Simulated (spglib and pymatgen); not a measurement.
```cif
data_P24Pr2Ru8
_chemical_formula_sum 'Pr2 P24 Ru8'
_space_group_name_H-M_alt 'Im-3'
_space_group_IT_number 204
_space_group_name_Hall '-I 2 2 3'
_cell_length_a 8.07213
_cell_length_b 8.07213
_cell_length_c 8.07213
_cell_angle_alpha 90.000
_cell_angle_beta 90.000
_cell_angle_gamma 90.000
loop_
_atom_site_label
_atom_site_type_symbol
_atom_site_symmetry_multiplicity
_atom_site_Wyckoff_symbol
_atom_site_fract_x
_atom_site_fract_y
_atom_site_fract_z
_atom_site_occupancy
Pr1 Pr 2 a 0.00000 0.00000 0.00000 1
P1 P 24 g 0.00000 0.35838 0.14340 1
Ru1 Ru 8 c 0.25000 0.25000 0.25000 1
```

Task: List the strongest reflections for Cu Kα radiation (λ = 1.54184 Å).

Result: Simulated powder pattern, Cu Kα, λ = 1.54184 Å (kinematic, ideal powder, no thermal factors, no anomalous dispersion; the 30 strongest lines at most, above 1 %, up to 2θ = 90°):

```
2θ (°)  d (Å)  I/Imax (%)          hkl
------  -----  ----------  -----------
15.52   5.708          15        (110)
22.02   4.036          20        (200)
27.06   3.295         9.6        (211)
31.34   2.854         100        (220)
35.16   2.553          45  (301)+(310)
38.64   2.330         9.5        (222)
41.87   2.157          31  (312)+(321)
44.92   2.018          15        (400)
47.81   1.903         2.3  (411)+(330)
50.57   1.805          28  (402)+(420)
55.79   1.648          53        (422)
58.28   1.583          22  (431)+(501)
63.08   1.474         5.2  (512)+(521)
65.40   1.427         8.4        (440)
67.68   1.384         1.8  (530)+(433)
69.92   1.345         1.1        (442)
72.13   1.309         2.4  (523)+(532)
74.32   1.276          21  (620)+(602)
76.48   1.246         3.8  (514)+(541)
78.62   1.217         4.5        (622)
80.74   1.190         5.6  (613)+(631)
82.85   1.165          11        (444)
84.96   1.142         2.5  (543)+(550)
87.05   1.119         5.6  (604)+(640)
89.14   1.098         1.2  (552)+(721)
```

The structure is the DFT-relaxed one (GGA, GGA+U or r2SCAN) of Materials Project entry mp-4341. Worked out with spglib and pymatgen to 0.01 Å.
